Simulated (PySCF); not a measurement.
Gas-phase reaction: 2 AlHCl2 + O2 = 2 AlCl2OH

Method: PySCF energies plus ideal-gas RRHO corrections (1 bar). † marks an energy on the PBE0/def2-TZVP geometry and frequencies; other levels use their own. MP2 freezes the core. 6-31G* has spherical d functions here. Open shells (unrestricted): O2 (multiplicity 3); the rest are closed-shell singlets. AlHCl2, AlCl2OH: computed as isolated molecules; such fragments, hydroxides, amides, oligomers or adducts are transient or little studied in the gas. MP2 isn't extrapolated to the basis-set limit; its ΔH°(298 K) is -679.7 kJ in def2-SVP and -750.2 kJ in def2-TZVPP. The harmonic model lacks anharmonicity and excited electronic states, which grow with temperature; levels with a mode under 35 cm⁻¹ are left out.

```tsv
level	ΔE electronic, kJ	ΔH°(298 K), kJ	ΔS°(298 K), J/K	ΔG°(1200 K), kJ
HF/6-31G*	-601	-576	-137	-420
M06-2X/def2-TZVP†	-750	-725	-136	-569
MP2/def2-SVP†	-705	-680	-136	-524
PBE/def2-TZVP†	-674	-648	-136	-493
PBE0/def2-QZVP†	-708	-683	-136	-527
PBE0/def2-SVP†	-663	-637	-136	-482
LDA/def2-TZVP†	-747	-722	-136	-566
ωB97M-V/def2-TZVP†	-724	-698	-136	-543
```
ΔH° is lowest at M06-2X/def2-TZVP† and highest at HF/6-31G*. No reference value is set beside these.
